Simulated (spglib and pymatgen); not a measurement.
Total pair distribution g(r) of the ideal crystal, all pairs weighted alike, broadened by a Gaussian of σ = 0.08 Å:

```
r (Å) | g(r)
      2.2 |  0.00
      2.3 |  0.01
      2.4 | ### 0.43
      2.5 | ###################### 2.85
      2.6 | ############################## 3.96
      2.7 | ######### 1.16
      2.8 | ## 0.25
      2.9 | ######## 1.04
      3.0 | ########## 1.31
      3.1 | ####### 0.96
      3.2 | ################# 2.24
      3.3 | ############## 1.79
      3.4 | ########### 1.49
      3.5 | ############### 2.00
      3.6 | ##### 0.67
      3.7 |  0.05
      3.8 |  0.00
      3.9 |  0.00
      4.0 | # 0.12
      4.1 | ######### 1.20
      4.2 | #################### 2.68
      4.3 | ########### 1.42
      4.4 | ## 0.31
      4.5 | ###### 0.78
      4.6 | ######### 1.13
      4.7 | ### 0.40
      4.8 | ###### 0.83
      4.9 | ################### 2.48
      5.0 | ############ 1.58
      5.1 | ## 0.21
      5.2 |  0.02
      5.3 | ## 0.28
      5.4 | ########## 1.38
      5.5 | ############ 1.55
      5.6 | #### 0.48
      5.7 | # 0.07
      5.8 | ## 0.27
      5.9 | ######### 1.19
      6.0 | ########## 1.35
```

**Question.** Pick the candidate that matches the pair distribution.
A. PrCuGe, P-6m2 (No. 187), a = b = 4.1952 Å, c = 4.1960 Å, α = β = 90.00°, γ = 120.00°
B. MnGeO3, R-3, hexagonal axes (No. 148), a = b = 5.0185 Å, c = 14.3392 Å, α = β = 90.00°, γ = 120.00°
C. PrCoGe3, I4mm (No. 107), a = b = 4.3083 Å, c = 9.8414 Å, α = β = γ = 90.00°
D. Pr(MnGe)2, I4/mmm (No. 139), a = b = 4.1966 Å, c = 11.1248 Å, α = β = γ = 90.00°

**Answer.** D, Pr(MnGe)2, I4/mmm (No. 139), a = b = 4.1966 Å, c = 11.1248 Å, α = β = γ = 90.00°

Other candidates: MnGeO3, DFT-relaxed, Materials Project mp-20798; PrCoGe3, DFT-relaxed, Materials Project mp-13125; PrCuGe, DFT-relaxed, Materials Project mp-1219977.

The structure is the DFT-relaxed one (GGA, GGA+U or r2SCAN) of Materials Project entry mp-20542. (spglib and pymatgen; tolerance 0.01 Å.)
